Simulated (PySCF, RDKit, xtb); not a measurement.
CH4 (SMILES C) and C3H8O (SMILES CC(C)O) are pulled apart as rigid monomers along the line of their centres of mass, from the B3LYP-D3(BJ)/def2-TZVP minimum. Starting geometry (charge 0, multiplicity 1):
```xyz
17

C     -0.0238     0.0860     0.2567
H      0.5508     0.9970     0.4247
H     -0.0284    -0.5165     1.1637
H     -1.0466     0.3504    -0.0104
H      0.4270    -0.4768    -0.5603
C      1.2629     0.7306     4.1921
C      0.0025    -0.0862     4.4426
C     -1.2632     0.6722     4.0897
O     -0.0044    -1.2808     3.6500
H      1.2681     1.6346     4.8048
H      1.3236     1.0212     3.1418
H      2.1589     0.1561     4.4420
H     -0.0362    -0.3639     5.5049
H     -2.1399     0.0460     4.2560
H     -1.2464     0.9684     3.0394
H     -1.3548     1.5698     4.7033
H      0.8087    -1.7680     3.8213
```

Interaction energies with rigid monomers; basis-set methods are counterpoise corrected unless marked otherwise.

Rows in 3-21G, 6-31G*, STO-3G carry no dispersion term and start afresh at each structure (6-31G* with six Cartesian d functions).

Run with PySCF for 3-21G rows, 6-31G* rows, STO-3G rows; RDKit for the force fields; xtb for the GFN methods. Values without a source in brackets are computed.

```json
[
 {"H3···O9 (Å)": "2.35", "UFF (kJ/mol)": "-0.4", "GFN-FF (kJ/mol)": "-4.0", "HF/STO-3G (no counterpoise) (kJ/mol)": "0.4", "HF/3-21G (no counterpoise) (kJ/mol)": "-10.0", "HF/6-31G* (no counterpoise) (kJ/mol)": "[?]"},
 {"H3···O9 (Å)": "2.60", "UFF (kJ/mol)": "-5.0", "GFN-FF (kJ/mol)": "-4.2", "HF/STO-3G (no counterpoise) (kJ/mol)": "-0.7", "HF/3-21G (no counterpoise) (kJ/mol)": "-10.3", "HF/6-31G* (no counterpoise) (kJ/mol)": "-1.1"},
 {"H3···O9 (Å)": "2.98", "UFF (kJ/mol)": "-4.5", "GFN-FF (kJ/mol)": "-3.3", "HF/STO-3G (no counterpoise) (kJ/mol)": "-0.7", "HF/3-21G (no counterpoise) (kJ/mol)": "[?]", "HF/6-31G* (no counterpoise) (kJ/mol)": "-2.7"},
 {"H3···O9 (Å)": "3.61", "UFF (kJ/mol)": "-2.3", "GFN-FF (kJ/mol)": "-1.9", "HF/STO-3G (no counterpoise) (kJ/mol)": "-0.3", "HF/3-21G (no counterpoise) (kJ/mol)": "-1.5", "HF/6-31G* (no counterpoise) (kJ/mol)": "-1.4"},
 {"H3···O9 (Å)": "4.64", "UFF (kJ/mol)": "-0.8", "GFN-FF (kJ/mol)": "-0.6", "HF/STO-3G (no counterpoise) (kJ/mol)": "-0.1", "HF/3-21G (no counterpoise) (kJ/mol)": "-0.2", "HF/6-31G* (no counterpoise) (kJ/mol)": "-0.2"}
]
```

Q: Complete the blanks.

A: 
- 2.35, HF/6-31G* (no counterpoise) (kJ/mol): 3.4
- 2.98, HF/3-21G (no counterpoise) (kJ/mol): -6.3
